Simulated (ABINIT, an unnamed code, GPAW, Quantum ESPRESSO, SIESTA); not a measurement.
One structure in several programs: a sheet of SnO (4 atoms in the cell)

Self-consistent single point, at a second geometry (atoms moved at random). First geometry:

```yaml
crystal:
  lattice:
    - [3.67902, 0.00000, 0.00000]
    - [0.00000, 3.67902, 0.00000]
    - [0.00000, 0.00000, 16.22535]
  atoms:
    - { symbol: Sn, position: [0.50000, 0.00000, 0.56858] }
    - { symbol: Sn, position: [0.00000, 0.50000, 0.43142] }
    - { symbol: O, position: [0.00000, 0.00000, 0.50000] }
    - { symbol: O, position: [0.50000, 0.50000, 0.50000] }
```

Second geometry:
```
CELL_PARAMETERS angstrom
      3.67902     0.00000     0.00000
      0.00000     3.67902     0.00000
      0.00000     0.00000    16.22535
ATOMIC_POSITIONS crystal
  Sn 0.49285 0.00452 0.56626
  Sn 0.01147 0.50428 0.43293
  O  0.99367 0.00389 0.50067
  O  0.50201 0.48731 0.50014
```

Shared settings, as the unnamed code writes them: kpoints.mp_grid.grid = 5 5 1; scf.occupations.method = gaussian; scf.occupations.width = 0.05 eV. Potentials and cutoffs stand in the table.

```tsv
code	model	ΔF from the first geometry (meV/atom)	largest force (eV/Å)	gap on the mesh (eV)	cutoff
GPAW	PBE, GPAW PAW datasets PBE (gpaw-data 1.0.1)	53.7	3.540	–	900 eV
SIESTA	GGA PBE, numerical atomic orbitals DZP, PseudoDojo PBE standard norm-conserving potentials (rewritten from UPF to PSML)	66.4	4.349	2.748	grid 400 Ry
unnamed code	PBE, PAW files	54.6	3.593	2.976	default
Quantum ESPRESSO	PBE, PseudoDojo standard norm-conserving (PBE) pseudopotentials	54.7	3.591	2.971	85 Ry
ABINIT	PBE, PAW (JTH v2.0 PBE PAW)	54.5	3.566	2.877	48 Ry
```

Size of the force on each atom (eV/Å): Sizes of forces hide their directions.

```tsv
code	Sn1	Sn2	O3	O4
GPAW	3.540	3.002	0.415	0.825
SIESTA	4.349	3.741	0.427	0.996
unnamed code	3.593	3.049	0.416	0.842
Quantum ESPRESSO	3.591	3.043	0.419	0.859
ABINIT	3.566	3.038	0.409	0.813
```

A dash marks a value that a program does not give, or that is left out as unsure.

No gap is tabulated for GPAW: it is not read from that output, or partly filled or unconverged empty levels leave it unsure.

Gaps are read on the mesh.

The spread over the programs that give each value: ΔF from the first geometry within 12.7 meV/atom; largest force within 0.809 eV/Å; gap on the mesh within 0.228 eV.

SIESTA uses small atom-centred bases, whose incompleteness enters pressures, forces and empty levels differently from a plane-wave cutoff. In the gap, SIESTA (by 0.223) lies more than 0.12 eV from the median of the plane-wave programs. In the force vectors, SIESTA (by 0.774) lies more than 0.08 eV/Å from the median of the plane-wave programs.

The starting cell was generated: these elements placed on a structure prototype, without a prior relaxation; it need not be a known phase or ordering of this composition. Its lattice was rescaled in the plane by a random factor within 2.5 % of one. For this run, on top of that: atoms moved at random.

Left out of this page: CP2K (unsound by tests on forces, stress, charge or solver warnings).

Keys are those of the unnamed code.
